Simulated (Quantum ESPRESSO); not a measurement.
## Cs2RbSbBr6: field gradients at the nuclei

```yaml
crystal:
  lattice:
    - [0.00000, 6.10096, 6.10096]
    - [6.10096, 0.00000, 6.10096]
    - [6.10096, 6.10096, 0.00000]
  atoms:
    - { symbol: Cs, position: [0.75000, 0.75000, 0.75000] }
    - { symbol: Cs, position: [0.25000, 0.25000, 0.25000] }
    - { symbol: Rb, position: [0.50000, 0.50000, 0.50000] }
    - { symbol: Sb, position: [0.00000, 0.00000, 0.00000] }
    - { symbol: Br, position: [0.76906, 0.23094, 0.23094] }
    - { symbol: Br, position: [0.23094, 0.76906, 0.76906] }
    - { symbol: Br, position: [0.23094, 0.76906, 0.23094] }
    - { symbol: Br, position: [0.76906, 0.23094, 0.76906] }
    - { symbol: Br, position: [0.23094, 0.23094, 0.76906] }
    - { symbol: Br, position: [0.76906, 0.76906, 0.23094] }
```
Geometry: a computed entry of the Materials Project; it was not checked against measured cells. It is Cs2RbSbBr6 in Fm-3m; whether this form has been observed was not checked. Stability against distortions was not tested.

Computed: field gradients by PBE PAW (JTH datasets; density from pw.x of a modified build of Quantum ESPRESSO, gradients reconstructed from it by a script), 20 Ha, k-mesh 3×3×3 through Γ.

```json
[
 {"site": "Cs (atoms 1, 2)", "site symmetry": "-43m", "Vzz (10²¹ V/m²)": "0", "η_Q": "–", "∣C_Q∣ (MHz)": "0 (¹³³Cs)"},
 {"site": "Rb (atom 3)", "site symmetry": "m-3m", "Vzz (10²¹ V/m²)": "0", "η_Q": "–", "∣C_Q∣ (MHz)": "0 (⁸⁵Rb)"},
 {"site": "Sb (atom 4)", "site symmetry": "m-3m", "Vzz (10²¹ V/m²)": "0", "η_Q": "–", "∣C_Q∣ (MHz)": "0 (¹²¹Sb)"},
 {"site": "Br (atoms 5, 6, 7, 8, 9, 10)", "site symmetry": "4mm", "Vzz (10²¹ V/m²)": "22.19", "η_Q": "0.00", "∣C_Q∣ (MHz)": "168 (⁷⁹Br)"}
]
```

Quadrupole moments taken as inputs (sizes, barn, from the tables of PySCF and pymatgen): ¹³³Cs 0.00343, ⁸⁵Rb 0.276, ¹²¹Sb 0.543, ⁷⁹Br 0.313.

Principal values are ordered |Vxx| ≤ |Vyy| ≤ |Vzz|, η = (Vxx − Vyy)/Vzz, and C_Q = eQVzz/h is given by its size. Cores are frozen. Against all-electron runs on small test molecules, this scheme's |Vzz| missed by −5 % on Br.
